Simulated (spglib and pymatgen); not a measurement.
Simulated powder pattern, Cu Kα, λ = 1.54184 Å (kinematic, ideal powder, no thermal factors, no anomalous dispersion; the 14 strongest lines at most, above 1 %, up to 2θ = 90°):

```json
[
 {"2θ (°)": "7.32", "I/Imax (%)": "42"},
 {"2θ (°)": "14.67", "I/Imax (%)": "9.2"},
 {"2θ (°)": "29.15", "I/Imax (%)": "10"},
 {"2θ (°)": "31.95", "I/Imax (%)": "61"},
 {"2θ (°)": "34.47", "I/Imax (%)": "100"},
 {"2θ (°)": "39.18", "I/Imax (%)": "20"},
 {"2θ (°)": "45.81", "I/Imax (%)": "37"},
 {"2θ (°)": "58.57", "I/Imax (%)": "41"},
 {"2θ (°)": "63.31", "I/Imax (%)": "11"},
 {"2θ (°)": "66.20", "I/Imax (%)": "7.1"},
 {"2θ (°)": "66.80", "I/Imax (%)": "11"},
 {"2θ (°)": "72.68", "I/Imax (%)": "8.2"},
 {"2θ (°)": "75.97", "I/Imax (%)": "9.6"},
 {"2θ (°)": "77.39", "I/Imax (%)": "8.9"}
]
```

Which structure gives this pattern?
(A) Sr3Co2Cl2O5, I4/mmm (No. 139), a = b = 3.9612 Å, c = 24.1537 Å, α = β = γ = 90.00°
(B) Sr2Co(ClO)2, I4/mmm (No. 139), a = b = 4.0401 Å, c = 15.2510 Å, α = β = γ = 90.00°
(C) Sr3Se2(ClO3)2, C2 (No. 5), a = 13.3851 Å, b = 5.6385 Å, c = 6.7866 Å, α = γ = 90.00°, β = 96.24°
(D) Sr2CoClO3, P4/nmm, origin choice 1 (No. 129), a = b = 3.8795 Å, c = 14.9603 Å, α = β = γ = 90.00°

A, Sr3Co2Cl2O5, I4/mmm (No. 139), a = b = 3.9612 Å, c = 24.1537 Å, α = β = γ = 90.00°

Other candidates: Sr2CoClO3, DFT-relaxed, Materials Project mp-23115; Sr3Se2(ClO3)2, DFT-relaxed, Materials Project mp-1218418; Sr2Co(ClO)2, DFT-relaxed, Materials Project mp-23130.

Structure: Materials Project mp-23593, relaxed with DFT. By spglib and pymatgen, symprec 0.01 Å.
